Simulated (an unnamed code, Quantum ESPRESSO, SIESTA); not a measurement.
## One structure in several programs: TePd (P1, 4 atoms in the cell)

Self-consistent single point.

```
CELL_PARAMETERS angstrom
      4.18201     0.00000     0.00000
     -2.09101     3.62173     0.00000
      0.00000     0.00000     5.73800
ATOMIC_POSITIONS crystal
  Te 0.32786 0.67168 0.24168
  Te 0.67485 0.32971 0.75134
  Pd 0.99986 0.99754 0.00645
  Pd 0.99743 0.00107 0.50053
```

Shared settings, as the unnamed code writes them: kpoints.mp_grid.grid = 5 5 3; magnetization.spin_orbit = true; scf.occupations.method = fermi_dirac; scf.occupations.width = 0.05 eV. Potentials and cutoffs stand in the table.

```csv
code,model,pressure (GPa),largest force (eV/Å),cutoff
Quantum ESPRESSO,"PBEsol, spin-orbit coupling, PseudoDojo fully relativistic norm-conserving (PBESOL) pseudopotentials",-3.16,0.340,85 Ry
unnamed code,"PBEsol with spin-orbit coupling, PAW files made with PBE",-3.30,0.337,default
SIESTA,"GGA PBEsol with spin-orbit coupling, numerical atomic orbitals DZP, PseudoDojo PBEsol fully relativistic norm-conserving potentials (rewritten from UPF to PSML)",–,0.431,grid 400 Ry
```

Size of the force on each atom (eV/Å): Sizes of forces hide their directions.

| code | Te1 | Te2 | Pd3 | Pd4 |
|---|---|---|---|---|
| Quantum ESPRESSO | 0.340 | 0.208 | 0.293 | 0.093 |
| unnamed code | 0.337 | 0.205 | 0.290 | 0.092 |
| SIESTA | 0.431 | 0.278 | 0.378 | 0.117 |

A dash marks a value that a program does not give, or that is left out as unsure.

The spread over the programs that give each value: pressure within 0.14 GPa; largest force within 0.094 eV/Å.

SIESTA uses small atom-centred bases, whose incompleteness enters pressures, forces and empty levels differently from a plane-wave cutoff. The unnamed code's pressure is given at a fixed set of plane waves, as the other plane-wave codes print theirs; with its correction for the finite basis it is -3.22 GPa. In the force vectors, SIESTA (by 0.095) lies more than 0.08 eV/Å from the median of the plane-wave programs.

The shared mesh is coarse (it stands for a supercell whose shortest vector is 17 Å), so the values are not converged in it.

The starting cell comes from a database of computed structures (which also holds hypothetical and non-ambient phases and stackings), without a prior relaxation at this level. Its atoms were displaced at random from the sites of space group no. 194.

Keys are those of the unnamed code.
